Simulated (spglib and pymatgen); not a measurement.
**Cs$_{2}$Pb(ICl)$_{2}$ in I4/mmm**

```cif
data_Cl4Cs4I4Pb2
_chemical_formula_sum 'Cs4 Pb2 I4 Cl4'
_space_group_name_H-M_alt 'I4/mmm'
_space_group_IT_number 139
_space_group_name_Hall '-I 4 2'
_cell_length_a 5.76779
_cell_length_b 5.76779
_cell_length_c 19.48562
_cell_angle_alpha 90.000
_cell_angle_beta 90.000
_cell_angle_gamma 90.000
loop_
_atom_site_label
_atom_site_type_symbol
_atom_site_symmetry_multiplicity
_atom_site_Wyckoff_symbol
_atom_site_fract_x
_atom_site_fract_y
_atom_site_fract_z
_atom_site_occupancy
Cs1 Cs 4 e 0.00000 0.00000 0.36864 1
Pb1 Pb 2 a 0.00000 0.00000 0.00000 1
I1 I 4 e 0.00000 0.00000 0.16633 1
Cl1 Cl 4 c 0.00000 0.50000 0.00000 1
```

Question: How many optical modes are there at Γ, of which symmetry, and which show in IR and Raman spectra?

Answer: Point group 4/mmm, 7 atoms in the primitive cell, 21 modes. Γ = 2A1g + 2Eg + 4A2u + B2u + 5Eu. Acoustic: A2u + Eu. IR active: 3A2u + 4Eu. Raman active: 2A1g + 2Eg. Silent: B2u. (Labels as in phonopy's character tables, standard setting.)

Structure: Materials Project mp-2647097, relaxed with DFT. By spglib and pymatgen, symprec 0.01 Å.
